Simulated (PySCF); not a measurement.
ClGeH3Zn, SMILES [Cl][Zn][GeH3]. Geometry optimised at PBE-D3(BJ)/def2-SVP. The structure was generated by enumeration; whether it is a known compound was not checked.

Computed equilibrium geometry at PBE-D3(BJ)/def2-SVP (PySCF confirms it by a frequency run) as bond lengths and angles, and its point group:
point group C3v.
Atoms: Zn1 Cl2 Ge3 H4 H5 H6. Bonded distances (Å): Zn1–Cl2 2.129, Zn1–Ge3 2.372, Ge3–H4 1.553, Ge3–H5 1.553, Ge3–H6 1.553. Angles (°): Cl2–Zn1–Ge3 180.0, Zn1–Ge3–H4 111.3, Zn1–Ge3–H5 111.3, Zn1–Ge3–H6 111.3, H4–Ge3–H5 107.6, H4–Ge3–H6 107.6, H5–Ge3–H6 107.6.
